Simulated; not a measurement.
System: SiF$_{3}$, net charge 1, singlet state. SMILES of the parent species: F[Si](F)F
Geometry: optimised at B3LYP-D3(BJ)/def2-TZVP.

Unscaled harmonic wavenumbers (cm⁻¹) in rising order, each level at its own minimum reached from this structure; the order of modes can differ between levels, and a negative number is imaginary. B3LYP-D3(BJ)/def2-TZVP: 308, 308, 346, 851, 1187, 1187.

HF/6-31G*: 337, 337, 376, 916, 1282, 1282. Zero-point energy 6.5 against 6.0 kcal/mol; where all levels lie over 400 cm⁻¹, the wavenumbers are on average 1.079 times those of B3LYP-D3(BJ)/def2-TZVP.

B3LYP/6-31G*: 313, 313, 340, 843, 1195, 1195. Zero-point energy 6.0 against 6.0 kcal/mol; where all levels lie over 400 cm⁻¹, the wavenumbers are on average 1.002 times those of B3LYP-D3(BJ)/def2-TZVP.
